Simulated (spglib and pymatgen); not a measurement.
# DyAsO4 in I4₁/amd

Space group I4₁/amd, origin choice 1 (No. 141); a = 7.060 Å, b = 7.060 Å, c = 6.307 Å, α = 90.00°, β = 90.00°, γ = 90.00°

```json
[
 {"atom": "Dy", "site": "4b", "symmetry": "-4m2", "x": "0.0000", "y": "0.0000", "z": "0.5000"},
 {"atom": "As", "site": "4a", "symmetry": "-4m2", "x": "0.0000", "y": "0.0000", "z": "0.0000"},
 {"atom": "O", "site": "16h", "symmetry": ".m.", "x": "0.1819", "y": "0.0000", "z": "0.1753"}
]
```

**Question.** Expand the sites to the full conventional cell.

**Answer.** 24 atoms, in fractional coordinates:

```csv
atom,x,y,z
Dy,0.0000,0.0000,0.5000
Dy,0.0000,0.5000,0.7500
Dy,0.5000,0.0000,0.2500
Dy,0.5000,0.5000,0.0000
As,0.0000,0.0000,0.0000
As,0.0000,0.5000,0.2500
As,0.5000,0.0000,0.7500
As,0.5000,0.5000,0.5000
O,0.0000,0.1819,0.8247
O,0.0000,0.3181,0.4253
O,0.0000,0.6819,0.4253
O,0.0000,0.8181,0.8247
O,0.1819,0.0000,0.1753
O,0.1819,0.5000,0.0747
O,0.3181,0.0000,0.5747
O,0.3181,0.5000,0.6753
O,0.5000,0.1819,0.9253
O,0.5000,0.3181,0.3247
O,0.5000,0.6819,0.3247
O,0.5000,0.8181,0.9253
O,0.6819,0.0000,0.5747
O,0.6819,0.5000,0.6753
O,0.8181,0.0000,0.1753
O,0.8181,0.5000,0.0747
```

The structure is the DFT-relaxed one (GGA, GGA+U or r2SCAN) of Materials Project entry mp-5632. Worked out with spglib and pymatgen to 0.01 Å.
